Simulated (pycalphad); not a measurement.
All values are pycalphad results on the COST 507 light-alloy database (1999) (1 atm), not direct measurements. No gas phase is included, though pure Mg would boil below 1490 K. The database dates from 1999; later assessments differ in places, in temperatures and in the compounds included. Not assessed as a whole: an extrapolation from subsystems, which can miss ternary compounds. Amounts are mole fractions of atoms. Kinetics are ignored, which matters at the lower temperatures.

**Question.** Give the equilibrium state of Mg-0.2Cr-2.14Mn (at.%) at 370 K.

**Answer.** 
```
T = 370.00 K, P = 101325 Pa, N = 1 mol of atoms
G = -12332 J/mol, H = 1777 J/mol, S = 38.13 J/(mol K)  (SER reference)
chemical potentials (J/mol): Mg -12291, Cr -31929, Mn -12395
phase             fraction      x(Mg)      x(Cr)      x(Mn)
HCP_A3              0.9766     1.0000   8.79e-09   6.38e-06
CBCC_A12            0.0196   5.29e-11     0.0544     0.9456
SIGMA               0.0038       none     0.2479     0.7521
```

**Question.** Give the equilibrium state of Mg-0.2Cr-2.14Mn (at.%) at 1490 K.

**Answer.** 
```
T = 1490.00 K, P = 101325 Pa, N = 1 mol of atoms
G = -88364 J/mol, H = 46443 J/mol, S = 90.47 J/(mol K)  (SER reference)
chemical potentials (J/mol): Mg -88170, Cr -71648, Mn -98787
phase             fraction      x(Mg)      x(Cr)      x(Mn)
LIQUID              0.9981     0.9785   0.000641     0.0209
BCC_A2              0.0019   0.000143     0.7165     0.2834
```

Database names, with the compositions (at.%) that they take in these runs: SIGMA: Mn 72-80 Cr 20-28. BCC_A2 is bcc; HCP_A3 is hcp; CBCC_A12 is α-Mn. An entry "none" or "no" means that the model of the phase leaves that element out.
